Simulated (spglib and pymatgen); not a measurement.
Space group Imma (No. 74); a = 4.526 Å, b = 7.299 Å, c = 7.462 Å, α = β = γ = 90.00°

| atom | site | symmetry | x | y | z |
|---|---|---|---|---|---|
| Sm | 4e | mm2 | 0.0000 | 0.2500 | 0.4634 |
| Zn | 8h | m.. | 0.0000 | 0.5538 | 0.1651 |

Generate every atomic position in the conventional cell.

12 atoms, in fractional coordinates:

```
atom       x       y       z
----  ------  ------  ------
Sm    0.0000  0.2500  0.4634
Sm    0.0000  0.7500  0.5366
Sm    0.5000  0.2500  0.0366
Sm    0.5000  0.7500  0.9634
Zn    0.0000  0.0538  0.8349
Zn    0.0000  0.4462  0.8349
Zn    0.0000  0.5538  0.1651
Zn    0.0000  0.9462  0.1651
Zn    0.5000  0.0538  0.6651
Zn    0.5000  0.4462  0.6651
Zn    0.5000  0.5538  0.3349
Zn    0.5000  0.9462  0.3349
```

The structure is the DFT-relaxed one (GGA, GGA+U or r2SCAN) of Materials Project entry mp-962. By spglib and pymatgen, symprec 0.01 Å.
